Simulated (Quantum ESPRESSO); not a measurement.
Quantum ESPRESSO run on ZnO (P3m1, 4 atoms in the cell): self-consistent single point.

Method: PBE, PSlibrary PAW (PBE) pseudopotentials (plane waves; Quantum ESPRESSO).

```
ZnO
1.0
    3.25975     0.00000     0.00000
   -1.62987     2.82303     0.00000
    0.00000     0.00000     5.22563
Zn O
2 2
Direct
  0.66667   0.33333   0.50957
  0.33333   0.66667   0.00000
  0.66667   0.33333   0.88200
  0.33333   0.66667   0.38200
```

Reference input (self-consistent single point, DFT, PBE, plane waves, PSlibrary PAW (PBE) pseudopotentials): ecutwfc = 55 Ry; ecutrho = 330 Ry; occupations = smearing; smearing = fermi-dirac; degauss = 0.00147 Ry; potentials = {Zn: Zn.pbe-dn-kjpaw_psl.1.0.0.UPF, O: O.pbe-n-kjpaw_psl.0.1.UPF}; K_POINTS = automatic 4 4 2 0 0 0; conv_thr = 1e-10 Ry. This run's input differs from it in these lines:

```diff
@@ -20,2 +20,3 @@
   degauss = 0.00147
+  nbnd = 18
 /
```

The program printed (abridged):

```
     Self-consistent Calculation

     iteration #  1     ecut=    55.00 Ry     beta= 0.70

---- Real-time Memory Report at c_bands before calling an iterative solver
           147 MiB given to the printing process from OS
            35 MiB allocation reported by mallinfo(arena+hblkhd)
------------------

 %%%%%%%%%%%%%%%%%%%%%%%%%%%%%%%%%%%%%%%%%%%%%%%%%%%%%%%%%%%%%%%%%%%%%%%%%%%%%%
     Error in routine efermig (1):
     internal error, cannot bracket Ef
 %%%%%%%%%%%%%%%%%%%%%%%%%%%%%%%%%%%%%%%%%%%%%%%%%%%%%%%%%%%%%%%%%%%%%%%%%%%%%%

     stopping ...
```

The program stopped with an error at about iteration 1. 

The starting cell has typed, rounded lattice constants, without a prior relaxation at this level. Its lattice was rescaled by up to half a per cent. One atom was moved a little off its site on purpose.
